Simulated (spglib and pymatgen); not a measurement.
Simulated powder pattern, Cu Kα, λ = 1.54184 Å (kinematic, ideal powder, no thermal factors, no anomalous dispersion; the 14 strongest lines at most, above 1 %, up to 2θ = 90°):

| 2θ (°) | I/Imax (%) |
|---|---|
| 20.31 | 50 |
| 26.58 | 100 |
| 31.71 | 25 |
| 37.94 | 39 |
| 41.84 | 48 |
| 43.41 | 15 |
| 44.45 | 24 |
| 50.26 | 28 |
| 54.74 | 14 |
| 59.83 | 20 |
| 61.86 | 19 |
| 64.66 | 13 |
| 71.20 | 20 |
| 78.97 | 8.5 |

Question: Pick the candidate that matches the pattern.
(A) TlBr, Fm-3m (No. 225), a = b = c = 6.6841 Å, α = β = γ = 90.00°
(B) RbBr, Fm-3m (No. 225), a = b = c = 6.9119 Å, α = β = γ = 90.00°
(C) HgBr, I4/mmm (No. 139), a = b = 4.7431 Å, c = 11.2864 Å, α = β = γ = 90.00°
(D) HgBr2, P3 (No. 143), a = b = 7.1838 Å, c = 6.8270 Å, α = β = 90.00°, γ = 120.00°

Answer: C, HgBr, I4/mmm (No. 139), a = b = 4.7431 Å, c = 11.2864 Å, α = β = γ = 90.00°

Other candidates: HgBr2, DFT-relaxed, Materials Project mp-571558; TlBr, DFT-relaxed, Materials Project mp-568560; RbBr, DFT-relaxed, Materials Project mp-22867.

The structure is the DFT-relaxed one (GGA, GGA+U or r2SCAN) of Materials Project entry mp-23177. (spglib and pymatgen; tolerance 0.01 Å.)
